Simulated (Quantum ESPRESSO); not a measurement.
# S on fcc sites of Co(0001), stepped through the coverage, part 3 of 10

Wanted: a table for S on fcc sites of Co(0001) against the coverage, and what can be fitted to it.

Quantum ESPRESSO 7.5; plane-wave DFT, PBE, GBRV ultrasoft pseudopotentials.

So far. Step 2 (Variable-cell relaxation of the reference):  The last row is no step: it is a fresh SCF in the final cell with a new plane-wave basis, +2 meV from the row before.

### Step 4. Relaxing the ions of the reference (continued)

Hardly anything moved in the relaxation; the energy changed by under 0.2 meV an atom.

This step gave:

* free energy: -654.6212 eV
* Fermi energy: -4.622 eV
* magnetization: 2 μB
* absolute magnetization: 2.07 μB
* site moments: 0.4022, 0.4022 μB

### Step 5. Relaxation with pw.x, 0 ML

What the set-up leaves free in this member is relaxed.

System of this step: Co(0001), 3 layers, 1 sites a cell. The cell holds 3 atoms: 3 Co. Cell: a = 2.491 Å, b = 2.491 Å, c = 17.898 Å, α = 90.0°, β = 90.0°, γ = 60.0°. It derives from Co. Vacuum lies along c.

Contents of m0.relax.in:

```
&control
  prefix = 'm0.relax'
  outdir = './out'
  pseudo_dir = './pseudo'
  nstep = 70
  forc_conv_thr = 0.0015
  calculation = 'relax'
/
&system
  ibrav = 0
  nat = 3
  ntyp = 1
  ecutwfc = 40
  ecutrho = 200
  occupations = 'smearing'
  smearing = 'mv'
  degauss = 0.02
  nspin = 2
  starting_magnetization(1) = 0.28
/
&electrons
  conv_thr = 1e-07
  mixing_beta = 0.3
  electron_maxstep = 120
  mixing_mode = 'local-TF'
/
&ions
/
ATOMIC_SPECIES
  Co  58.9332  co_pbe_v1.2.uspp.F.UPF
CELL_PARAMETERS angstrom
  2.49074843300000 0.00000000000000 0.00000000000000
  1.24537421650000 2.15705141741428 0.00000000000000
  0.00000000000000 0.00000000000000 17.89833534919601
ATOMIC_POSITIONS crystal
  Co  0.000000000000 0.000000000000 0.387356249329
  Co  0.666666666700 0.666666666700 0.500000000000 0 0 0
  Co  0.000000000000 0.000000000000 0.612643750671
K_POINTS automatic
  10 10 1 0 0 0
```

Started as:

```sh
OMP_NUM_THREADS=1 mpirun -n 16 pw.x -nk 4 -in m0.relax.in > m0.relax.out
```

What it wrote:

```text
[banner, memory and clock lines left out]
Program PWSCF v.7.5 starts

          URL

     Message from routine setup:
     using ibrav=0 with symmetry is DISCOURAGED, use correct ibrav instead

     bravais-lattice index     =            0
     lattice parameter (alat)  =       4.7068  a.u.
     unit-cell volume          =     648.9326 (a.u.)^3
     number of atoms/cell      =            3
     number of atomic types    =            1
     number of electrons       =        51.00
     number of Kohn-Sham states=           31
     kinetic-energy cutoff     =      40.0000  Ry
     charge density cutoff     =     200.0000  Ry
     scf convergence threshold =      1.0E-07
     mixing beta               =       0.3000
     number of iterations used =            8  local-TF  mixing
     energy convergence thresh.=      1.0E-04
     force convergence thresh. =      1.5E-03
     Exchange-correlation= SLA  PW   PBE  PBE
                           (   1   4   3   4   0   0   0)
     nstep                     =           70

     celldm(1)=   4.706832  celldm(2)=   0.000000  celldm(3)=   0.000000
     celldm(4)=   0.000000  celldm(5)=   0.000000  celldm(6)=   0.000000

     crystal axes: (cart. coord. in units of alat)
               a(1) = (   1.000000   0.000000   0.000000 )
               a(2) = (   0.500000   0.866025   0.000000 )
               a(3) = (   0.000000   0.000000   7.185927 )

     reciprocal axes: (cart. coord. in units 2 pi/alat)
               b(1) = (  1.000000 -0.577350  0.000000 )
               b(2) = (  0.000000  1.154701  0.000000 )
               b(3) = (  0.000000  0.000000  0.139161 )

     PseudoPot. # 1 for Co read from file:
     ./pseudo/co_pbe_v1.2.uspp.F.UPF
     Pseudo is Ultrasoft + core correction, Zval = 17.0
     Generated by new atomic code, or converted to UPF format
     Using radial grid of  863 points,  6 beta functions with:
                l(1) =   0
                l(2) =   0
                l(3) =   1
                l(4) =   1
                l(5) =   2
                l(6) =   2
     Q(r) pseudized with  8 coefficients,  rinner =    1.200   1.200   1.200
                                                       1.200   1.200

     atomic species   valence    mass     pseudopotential
     Co               17.00    58.93320     Co( 1.00)

     Starting magnetic structure
     atomic species   magnetization
     Co              0.280

     12 Sym. Ops. (no inversion) found

   Cartesian axes

     site n.     atom                  positions (alat units)
         1        Co     tau(   1) = (   0.0000000   0.0000000   2.7835136  )
         2        Co     tau(   2) = (   1.0000000   0.5773503   3.5929633  )
         3        Co     tau(   3) = (   0.0000000   0.0000000   4.4024130  )

     number of k points=    14  Marzari-Vanderbilt smearing, width (Ry)=  0.0200
                       cart. coord. in units 2pi/alat
        k(    1) = (   0.0000000   0.0000000   0.0000000), wk =   0.0100000
        k(    2) = (   0.0000000   0.1154701   0.0000000), wk =   0.0600000
        k(    3) = (   0.0000000   0.2309401   0.0000000), wk =   0.0600000
        k(    4) = (   0.0000000   0.3464102   0.0000000), wk =   0.0600000
        k(    5) = (   0.0000000   0.4618802   0.0000000), wk =   0.0600000
        k(    6) = (   0.0000000  -0.5773503   0.0000000), wk =   0.0300000
        k(    7) = (   0.1000000   0.1732051   0.0000000), wk =   0.0600000
        k(    8) = (   0.1000000   0.2886751   0.0000000), wk =   0.1200000
        k(    9) = (   0.1000000   0.4041452   0.0000000), wk =   0.1200000
        k(   10) = (   0.1000000  -0.6350853   0.0000000), wk =   0.1200000
        k(   11) = (   0.2000000   0.3464102   0.0000000), wk =   0.0600000
        k(   12) = (   0.2000000  -0.6928203   0.0000000), wk =   0.1200000
        k(   13) = (   0.2000000  -0.5773503   0.0000000), wk =   0.0600000
        k(   14) = (   0.3000000  -0.6350853   0.0000000), wk =   0.0600000

     Dense  grid:    31041 G-vectors     FFT dimensions: (  24,  24, 160)

     Smooth grid:    22289 G-vectors     FFT dimensions: (  20,  20, 144)

     Check: negative core charge=   -0.000028
     Generating pointlists ...
     new r_m :   0.4101 (alat units)  1.9304 (a.u.) for type    1

     Initial potential from superposition of free atoms

     starting charge      48.0000, renormalised to      51.0000

     negative rho (up, down):  4.354E-05 2.449E-05
     Starting wfcs are   39 randomized atomic wfcs

     per-process dynamical memory:    15.3 Mb

     Self-consistent Calculation

     iteration #  1     ecut=    40.00 Ry     beta= 0.30
     Davidson diagonalization with overlap
     ethr =  1.00E-02,  avg # of iterations =  7.9

     negative rho (up, down):  5.020E-02 5.671E-03

     total energy              =    -891.34480535 Ry
     estimated scf accuracy    <      94.08623334 Ry

     total magnetization       =     4.26 Bohr mag/cell
     absolute magnetization    =     5.45 Bohr mag/cell

     iteration #  2     ecut=    40.00 Ry     beta= 0.30
     Davidson diagonalization with overlap
     ethr =  1.00E-02,  avg # of iterations =  4.9

     negative rho (up, down):  3.743E-02 5.418E-03

     total energy              =    -894.90774314 Ry
     estimated scf accuracy    <       4.11784981 Ry

     total magnetization       =     6.48 Bohr mag/cell
     absolute magnetization    =     6.98 Bohr mag/cell

     iteration #  3     ecut=    40.00 Ry     beta= 0.30
     Davidson diagonalization with overlap
     ethr =  8.07E-03,  avg # of iterations =  3.0

     negative rho (up, down):  1.321E-02 1.283E-03

     total energy              =    -895.20228732 Ry
     estimated scf accuracy    <       0.56096634 Ry

     total magnetization       =     5.77 Bohr mag/cell
     absolute magnetization    =     6.30 Bohr mag/cell

     iteration #  4     ecut=    40.00 Ry     beta= 0.30
     Davidson diagonalization with overlap
     ethr =  1.10E-03,  avg # of iterations =  3.6

     negative rho (up, down):  2.440E-04 5.079E-06

     total energy              =    -895.33779751 Ry
     estimated scf accuracy    <       0.19689511 Ry

     total magnetization       =     5.19 Bohr mag/cell
     absolute magnetization    =     5.81 Bohr mag/cell

     iteration #  5     ecut=    40.00 Ry     beta= 0.30
     Davidson diagonalization with overlap
     ethr =  3.86E-04,  avg # of iterations =  1.7

     negative rho (up, down):  5.400E-07 7.857E-06

     total energy              =    -895.35489474 Ry
     estimated scf accuracy    <       0.08410265 Ry

[...]
ethr =  3.83E-10,  avg # of iterations =  2.0

     negative rho (up, down):  1.009E-05 5.666E-06

     total energy              =    -895.36043182 Ry
     estimated scf accuracy    <          7.3E-09 Ry

     total magnetization       =     5.16 Bohr mag/cell
     absolute magnetization    =     5.75 Bohr mag/cell

     iteration # 12     ecut=    40.00 Ry     beta= 0.30
     Davidson diagonalization with overlap
     ethr =  1.42E-11,  avg # of iterations =  2.0

     negative rho (up, down):  1.194E-05 7.178E-06

     total energy              =    -895.36043183 Ry
     estimated scf accuracy    <          8.3E-09 Ry

     total magnetization       =     5.16 Bohr mag/cell
     absolute magnetization    =     5.75 Bohr mag/cell

     iteration # 13     ecut=    40.00 Ry     beta= 0.30
     Davidson diagonalization with overlap
     ethr =  1.42E-11,  avg # of iterations =  1.8

     negative rho (up, down):  1.221E-05 7.547E-06

     Magnetic moment per site  (integrated on atomic sphere of radius R)
     atom   1 (R=0.405)  charge= 15.4411  magn=  1.8160
     atom   2 (R=0.405)  charge= 15.5374  magn=  1.7781
     atom   3 (R=0.405)  charge= 15.4411  magn=  1.8160

     End of self-consistent calculation

 ------ SPIN UP ------------

          k = 0.0000 0.0000 0.0000 (  2817 PWs)   bands (ev):

   -93.2591 -93.1152 -93.1114 -56.6300 -56.4364 -56.3510 -56.3470 -56.3470
   -56.1908 -56.1908 -56.1883 -56.1883  -5.3240  -3.3104  -2.2750   0.1617
     0.2176   0.2760   0.2760   0.4326   0.4326   0.6708   0.6708   1.2616
     1.2616   1.8055   1.8055   1.8423   2.0599   2.0599   3.3031

          k = 0.0000 0.1155 0.0000 (  2787 PWs)   bands (ev):

   -93.2555 -93.1119 -93.1084 -56.6228 -56.4407 -56.3625 -56.3543 -56.3529
   -56.2114 -56.2110 -56.1963 -56.1935  -4.9842  -2.9961  -2.0285  -0.0172
     0.0800   0.2453   0.4229   0.4299   0.5367   0.6086   0.8177   1.1129
     1.2240   1.2792   1.6769   1.7841   2.0827   2.6255   4.2123

          k = 0.0000 0.2309 0.0000 (  2762 PWs)   bands (ev):

   -93.2460 -93.1033 -93.1006 -56.6036 -56.4700 -56.3847 -56.3683 -56.3650
   -56.2699 -56.2632 -56.2107 -56.2069  -4.0409  -2.2176  -1.4714  -0.3573
    -0.2326   0.0687   0.3611   0.6185   0.6266   0.6662   0.8038   1.1107
     1.2170   1.3031   1.7500   1.7688   2.1251   3.6445   5.8147

          k = 0.0000 0.3464 0.0000 (  2766 PWs)   bands (ev):

   -93.2342 -93.0926 -93.0910 -56.5806 -56.5313 -56.3877 -56.3872 -56.3850
   -56.3414 -56.3196 -56.2284 -56.2234  -2.8335  -1.7178  -1.2621  -0.6311
    -0.5207   0.2373   0.2511   0.5721   0.7940   0.8302   1.1832   1.4669
     1.6962   1.7301   1.8576   2.1746   2.2454   4.9350   7.7461

          k = 0.0000 0.4619 0.0000 (  2788 PWs)   bands (ev):

   -93.2247 -93.0839 -93.0832 -56.5866 -56.5655 -56.4060 -56.4038 -56.4025
   -56.3793 -56.3565 -56.2427 -56.2368  -2.1056  -1.7851  -1.4378  -0.8677
    -0.6668   0.0641   0.4451   0.6086   1.2856   1.3566   1.5783   1.9922
     2.1068   2.2646   2.3244   2.5828   3.5417   6.3311   9.8646

          k = 0.0000-0.5774 0.0000 (  2784 PWs)   bands (ev):

   -93.2210 -93.0806 -93.0802 -56.6081 -56.5622 -56.4244 -56.4117 -56.4084
   -56.3786 -56.3703 -56.2481 -56.2419  -1.9690  -1.8559  -1.5311  -0.9671
    -0.7053  -0.0010   0.3946   0.7654   1.2872   1.6072   1.7760   2.0400
     2.2699   2.4592   2.4601   4.1090   4.8139   5.9795   9.6120

          k = 0.1000 0.1732 0.0000 (  2771 PWs)   bands (ev):

   -93.2489 -93.1059 -93.1031 -56.6095 -56.4571 -56.3811 -56.3643 -56.3612
   -56.2497 -56.2463 -56.2077 -56.2046  -4.3383  -2.4340  -1.6053  -0.2507
    -0.1630   0.1121   0.3336   0.5065   0.5590   0.6991   0.9426   1.0943
     1.1337   1.2444   1.6474   1.7580   2.1337   3.3553   5.3541

          k = 0.1000 0.2887 0.0000 (  2762 PWs)   bands (ev):

   -93.2383 -93.0963 -93.0943 -56.5881 -56.5034 -56.3976 -56.3773 -56.3761
   -56.3100 -56.2977 -56.2272 -56.2238  -3.2196  -1.7219  -1.1305  -0.4612
    -0.4413   0.0063   0.1754   0.2544   0.5419   0.8303   1.0457   1.1884
     1.6199   1.6688   1.8436   1.8777   2.3421   4.4838   7.0415

          k = 0.1000 0.4041 0.0000 (  2777 PWs)   bands (ev):

   -93.2277 -93.0866 -93.0856 -56.5681 -56.5595 -56.4172 -56.3965 -56.3810
   -56.3660 -56.3418 -56.2468 -56.2429  -2.1829  -1.6162  -1.2024  -0.6252
    -0.6149  -0.0132   0.3453   0.5484   0.8228   0.9492   1.2042   1.5297
     1.8666   2.0387   2.1038   2.6163   3.3586   5.9925   9.0935

          k = 0.1000-0.6351 0.0000 (  2774 PWs)   bands (ev):

   -93.2211 -93.0806 -93.0802 -56.5958 -56.5590 -56.4316 -56.4075 -56.4069
   -56.3729 -56.3671 -56.2590 -56.2547  -1.8302  -1.7256  -1.3709  -0.8036
    -0.6431  -0.0826   0.3977   0.6268   1.1303   1.3344   1.6015   1.9292
     2.0226   2.0742   2.3359   4.1237   5.1104   6.7881   9.8750

          k = 0.2000 0.3464 0.0000 (  2793 PWs)   bands (ev):

   -93.2288 -93.0876 -93.0865 -56.5688 -56.5416 -56.4307 -56.3911 -56.3764
   -56.3483 -56.3316 -56.2550 -56.2537  -2.1667  -1.4483  -0.8934  -0.6790
    -0.2081  -0.1488   0.1251   0.1310   0.4787   0.7193   1.0889   1.2949
     1.7699   1.9726   2.1269   2.7142   3.4389   5.8933   8.8189

          k = 0.2000-0.6928 0.0000 (  2772 PWs)   bands (ev):

   -93.2211 -93.0806 -93.0802 -56.5699 -56.5539 -56.4612 -56.4008 -56.3835
   -56.3661 -56.3573 -56.2818 -56.2809  -1.5084  -1.4583  -1.0201  -0.6342
    -0.3556  -0.3050   0.3971   0.4665   0.6468   0.7548   1.0461   1.5900
     1.7525   1.9895   2.3168   4.2341   5.3914   7.7017  10.8183

          k = 0.2000-0.5774 0.0000 (  2752 PWs)   bands (ev):

   -93.2181 -93.0779 -93.0778 -56.5801 -56.5486 -56.4729 -56.4023 -56.3926
   -56.3682 -56.3663 -56.2932 -56.2914  -1.4817  -1.3977  -1.0926  -0.5471
    -0.4332  -0.3512   0.3705   0.4305   0.7758   1.0942   1.1227   1.7877
     1.8636   1.8769   2.2473   6.0492   7.0764   7.2014  10.0686

          k = 0.3000-0.6351 0.0000 (  2751 PWs)   bands (ev):

   -93.2170 -93.0769 -93.0768 -56.5585 -56.5427 -56.5042 -56.4011 -56.3710
   -56.3628 -56.3589 -56.3252 -56.3148  -1.2859  -1.0714  -0.8750  -0.6487
    -0.5673  -0.0087   0.4016   0.4132   0.4845   0.5485   1.0509   1.7034
     1.7085   1.8535   2.2082   6.5336   7.9324   9.0746   9.6929

 ------ SPIN DOWN ----------

          k = 0.0000 0.0000 0.0000 (  2817 PWs)   bands (ev):

   -90.8536 -90.6912 -90.6872 -54.2984 -54.0356 -54.0356 -54.0237 -53.9490
   -53.8936 -53.8936 -53.8904 -53.8904  -5.3064  -3.1856  -1.4701   1.8298
     1.9980   2.1076   2.1076   2.2539   2.2539   2.5077   2.5077   2.5184
     3.2983   3.3260   3.3260   3.8975   3.8975   4.1800   4.1800

          k = 0.0000 0.1155 0.0000 (  2787 PWs)   bands (ev):

   -90.8497 -90.6876 -90.6839 -54.2913 -54.0727 -54.0421 -54.0085 -53.9540
   -53.9154 -53.9140 -53.8997 -53.8959  -4.9631  -2.8626  -1.1800   1.6749
     1.8347   1.8805   2.1974   2.2723   2.3752   2.4294   2.6697   2.6697
     2.6801   3.2708   3.3986   3.8718   4.1567   4.2092   5.0671

          k = 0.0000 0.2309 0.0000 (  2762 PWs)   bands (ev):

   -90.8393 -90.6781 -90.6753 -54.2736 -54.1434 -54.0592 -53.9977 -53.9887
   -53.9779 -53.9449 -53.9155 -53.9105  -3.9909  -1.9966  -0.4525   1.2534
     1.3470   1.6026   2.0163   2.2211   2.3568   2.5587   2.7030   2.9036
     3.1118   3.3092   3.5658   3.8308   4.2588   4.8489   6.5210

          k = 0.0000 0.3464 0.0000 (  2766 PWs)   bands (ev):

   -90.8265 -90.6664 -90.6647 -54.2562 -54.2258 -54.0803 -54.0627 -54.0506
   -53.9808 -53.9590 -53.9350 -53.9284  -2.6123  -1.0436   0.0506   0.8410
     0.9044   1.7489   1.9106   2.2260   2.2775   2.4815   3.1402   3.4100
     3.6953   3.7314   3.8901   3.9417   4.3002   5.8400   8.2757

          k = 0.0000 0.4619 0.0000 (  2788 PWs)   bands (ev):

   -90.8161 -90.6569 -90.6561 -54.2915 -54.2534 -54.1267 -54.0973 -54.0887
   -53.9719 -53.9707 -53.9507 -53.9430  -1.3690  -0.6612  -0.1000   0.5527
     0.6545   1.7574   2.2799   2.3404   2.6313   3.2257   3.2650   4.1240
     4.1864   4.2309   4.3483   4.3791   4.4121   6.9318  10.25
[key lines of the parts left out:]
the Fermi energy is     3.1250 ev
convergence has been achieved in  14 iterations
```

Wall time 26 s (16 MPI ranks of Arm Neoverse V2, shared host); peak memory 0.88 GiB; 7 min of CPU time.

The steps of the relaxation:

```csv
step,energy less that of the first step (eV),largest force (eV/Å)
1,0.0000,0.2202
2,-0.0019,0.1947
3,-0.0036,0.1601
4,-0.0057,0.1124
5,-0.0074,0.0410
6,-0.0076,0.0026
```

The atoms that moved most (Å):

```
atom     dx     dy      dz  length
 Co1  0.000  0.000   0.035   0.035
 Co3  0.000  0.000  -0.035   0.035
```

Final coordinates:

```cif
data_structure
_symmetry_space_group_name_H-M 'P 1'
_symmetry_Int_Tables_number 1
_cell_length_a 2.4907
_cell_length_b 2.4907
_cell_length_c 17.8983
_cell_angle_alpha 90.000
_cell_angle_beta 90.000
_cell_angle_gamma 60.000
_cell_volume 96.16
loop_
_atom_site_label
_atom_site_type_symbol
_atom_site_fract_x
_atom_site_fract_y
_atom_site_fract_z
_atom_site_occupancy
Co1 Co 0.00000 0.00000 0.38929 1
Co2 Co 0.66667 0.66667 0.50000 1
Co3 Co 0.00000 0.00000 0.61071 1
```

The relaxation lowers the energy by 3 meV an atom. On the free atoms the largest force ends at 0.003 eV/Å.

Numbers from this step:

```
free energy            : -12181.9993 eV
Fermi energy           : 3.126 eV
magnetization          : 5.16 μB
absolute magnetization : 5.75 μB
site moments           : 1.816, 1.778, 1.816 μB
```

(Part 3 of 10 ends here.)

[Logs are printed without paths, hosts, clocks, repeated set-up lines and the standing remarks that a program may print on its own settings, such as how far it seeks lower states.]

[Hosts, paths, dates, database ids (printed as entryN), source tags and the programs' standing remarks are cut or masked in the printed files.]

[Maps of the electrostatic potential energy from the unnamed code leave out the sawtooth potential of an applied field or a dipole correction, so their vacuum need not be flat; planar profiles and work functions include it.]
